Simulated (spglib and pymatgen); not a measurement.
**SmCo4B in P6/mmm**

Space group P6/mmm (No. 191); a = b = 5.054 Å, c = 6.822 Å, α = β = 90.00°, γ = 120.00°

```tsv
atom	site	symmetry	x	y	z
Sm	1a	6/mmm	0.0000	0.0000	0.0000
Sm	1b	6/mmm	0.0000	0.0000	0.5000
Co	2c	-6m2	0.3333	0.6667	0.0000
Co	6i	2mm	0.5000	0.5000	0.2886
B	2d	-6m2	0.3333	0.6667	0.5000
```

Q: List all atoms of the conventional cell.

A: 12 atoms, in fractional coordinates:

```tsv
atom	x	y	z
Sm	0.0000	0.0000	0.0000
Sm	0.0000	0.0000	0.5000
Co	0.3333	0.6667	0.0000
Co	0.6667	0.3333	0.0000
Co	0.0000	0.5000	0.2886
Co	0.0000	0.5000	0.7114
Co	0.5000	0.0000	0.2886
Co	0.5000	0.0000	0.7114
Co	0.5000	0.5000	0.2886
Co	0.5000	0.5000	0.7114
B	0.3333	0.6667	0.5000
B	0.6667	0.3333	0.5000
```

Structure: Materials Project mp-1102597, relaxed with DFT. By spglib and pymatgen, symprec 0.01 Å.
